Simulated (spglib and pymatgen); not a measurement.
Given:

```yaml
crystal:
  lattice:
    - [0.00000, 4.14672, 4.14672]
    - [4.14672, 0.00000, 4.14672]
    - [4.14672, 4.14672, 0.00000]
  atoms:
    - { symbol: Ba, position: [0.25000, 0.25000, 0.25000] }
    - { symbol: Ba, position: [0.75000, 0.75000, 0.75000] }
    - { symbol: Zr, position: [0.50000, 0.50000, 0.50000] }
    - { symbol: Ti, position: [0.00000, 0.00000, 0.00000] }
    - { symbol: O, position: [0.24252, 0.75748, 0.24252] }
    - { symbol: O, position: [0.75748, 0.24252, 0.75748] }
    - { symbol: O, position: [0.24252, 0.75748, 0.75748] }
    - { symbol: O, position: [0.75748, 0.24252, 0.24252] }
    - { symbol: O, position: [0.24252, 0.24252, 0.75748] }
    - { symbol: O, position: [0.75748, 0.75748, 0.24252] }
```

Problem. Determine the space group and list the independent atoms.

Solution. Cubic, point group m-3m, Pearson symbol cF40; the primitive cell holds 10 atoms. Sites, in one of the equivalent choices of origin:

Space group Fm-3m (No. 225); a = b = c = 8.2934 Å, α = β = γ = 90.00°

| atom | site | symmetry | x | y | z |
|---|---|---|---|---|---|
| Ba | 8c | -43m | 0.2500 | 0.2500 | 0.2500 |
| Zr | 4b | m-3m | 0.5000 | 0.5000 | 0.5000 |
| Ti | 4a | m-3m | 0.0000 | 0.0000 | 0.0000 |
| O | 24e | 4m.m | 0.0000 | 0.0000 | 0.2425 |

Structure: Materials Project mp-1078457, relaxed with DFT. By spglib and pymatgen, symprec 0.01 Å.
